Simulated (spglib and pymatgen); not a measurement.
Simulated powder pattern, Fe Kα, λ = 1.93735 Å (kinematic, ideal powder, no thermal factors, no anomalous dispersion; the 14 strongest lines at most, above 1 %, up to 2θ = 90°):

```tsv
2θ (°)	I/Imax (%)
26.95	36
27.50	17
27.53	80
33.42	21
43.80	19
48.69	17
49.89	6.7
53.59	53
54.51	100
70.20	24
71.00	33
85.48	8.7
87.59	9.2
88.70	24
```

### Question
To which candidate does the pattern belong?
(A) Li2BeF4, R-3, hexagonal axes (No. 148), a = b = 13.2253 Å, c = 8.8369 Å, α = β = 90.00°, γ = 120.00°
(B) Li3AlF6, C2/c (No. 15), a = 14.0166 Å, b = 8.3412 Å, c = 9.7380 Å, α = γ = 90.00°, β = 95.05°
(C) Li3AlF6, Pna2₁ (No. 33), a = 9.3996 Å, b = 8.1516 Å, c = 4.8326 Å, α = β = γ = 90.00°

### Answer
C, Li3AlF6, Pna2₁ (No. 33), a = 9.3996 Å, b = 8.1516 Å, c = 4.8326 Å, α = β = γ = 90.00°

Other candidates: Li2BeF4, DFT-relaxed, Materials Project mp-4622; Li3AlF6, DFT-relaxed, Materials Project mp-15254.

The structure is the DFT-relaxed one (GGA, GGA+U or r2SCAN) of Materials Project entry mp-556020. By spglib and pymatgen, symprec 0.01 Å.
